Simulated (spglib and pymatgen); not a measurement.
Film: Ba2NdRuO6, Fm-3m (No. 225), a = b = c = 8.6021 Å, α = β = γ = 90.00°.

Substrate: AlN, P6₃mc (No. 186), a = b = 3.1286 Å, c = 5.0170 Å, α = β = 90.00°, γ = 120.00°; face (001).

Q: Find a small coincidence cell for low-index faces of Ba2NdRuO6 on AlN (001), and its misfit.

A: This is not unique; one that fits is lattice matching after Zur and McGill, cells up to 250 Å², about 3 % in length and 1 % in angle, strain as put on the film; geometry alone, chemistry at the interface ignored.

```tsv
film face	film meshes	substrate meshes	area (Å²)	side 1 (Å)	side 2 (Å)	angle (°)	strain 1 (%)	strain 2 (%)
(001)	none	–	–	–	–	–	–	–
(110)	none	–	–	–	–	–	–	–
(111)	1	4	33.9	6.26	6.26	60.0	+2.9	+2.9
(211)	none	–	–	–	–	–	–	–
```

AlN: Coordinates from mp-661 of the Materials Project (computed, not measured).

Structure: Materials Project mp-545735, relaxed with DFT. By spglib and pymatgen, symprec 0.01 Å.
